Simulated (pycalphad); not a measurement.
# Phase fractions of Ti-53.8Ta (wt.%)

Source of the numbers: pycalphad with the COST 507 light-alloy database (1999); pressure 1 atm. The data set is of 1999 and partly superseded. Amounts are mole fractions of atoms. Diffusion is slow at the low end, where real alloys seldom reach equilibrium.

```tsv
T (°C)	liquid	bcc	hcp
2027	1.000	-	-
1827	-	1.000	-
627	-	0.578	0.422
427	-	0.273	0.727
227	-	0.244	0.756
```
